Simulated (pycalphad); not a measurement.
Freezing of Al-Cu alloys with rising Cu

All values are pycalphad results on the COST 507 light-alloy database (1999) (1 atm), not direct measurements. The data set is of 1999 and partly superseded. Phase fractions are per mole of atoms.

Scheil-Gulliver runs (no diffusion in the solid, steps of 2 K) beside full equilibrium.

```csv
alloy,liquidus (K),"Scheil, half solid (K)","Scheil, 80 % solid (K)","Scheil, invariant end (K)",liquid left at that end,equilibrium solidus (K)
Al-10.87Cu (at.%),868,at the invariant end,at the invariant end,821,0.58,821
Al-14.5Cu (at.%),843,at the invariant end,at the invariant end,821,0.81,821
Al-21.75Cu (at.%),842,at the invariant end,at the invariant end,821,0.71,821
```
